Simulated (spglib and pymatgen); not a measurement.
Simulated powder pattern, Cu Kα1, λ = 1.54056 Å (kinematic, ideal powder, no thermal factors, no anomalous dispersion; the 14 strongest lines at most, above 1 %, up to 2θ = 90°):

```
2θ (°)  I/Imax (%)
------  ----------
32.77           54
36.00           99
43.82          100
44.48           25
47.02           22
51.83           13
54.11           14
56.33           14
62.68           16
64.72           10
70.15           19
76.34           15
80.07           12
85.13           13
```

Task: Pick the candidate that matches the pattern.
A) EuAl, Pmmn, origin choice 1 (No. 59), a = 5.7507 Å, b = 9.4778 Å, c = 9.9752 Å, α = β = γ = 90.00°
B) ZnS, P3m1 (No. 156), a = b = 3.8095 Å, c = 43.6273 Å, α = β = 90.00°, γ = 120.00°
C) EuZn13, Fm-3c (No. 226), a = b = c = 12.2118 Å, α = β = γ = 90.00°
D) Eu8In3, P-1 (No. 2), a = 9.9272 Å, b = 9.9801 Å, c = 10.0749 Å, α = 99.13°, β = 101.19°, γ = 119.48°

Result: C, EuZn13, Fm-3c (No. 226), a = b = c = 12.2118 Å, α = β = γ = 90.00°

Other candidates: ZnS, DFT-relaxed, Materials Project mp-557054; EuAl, DFT-relaxed, Materials Project mp-1189619; Eu8In3, DFT-relaxed, Materials Project mp-1192827.

The structure is the DFT-relaxed one (GGA, GGA+U or r2SCAN) of Materials Project entry mp-669703. Analysis: spglib and pymatgen, 0.01 Å.
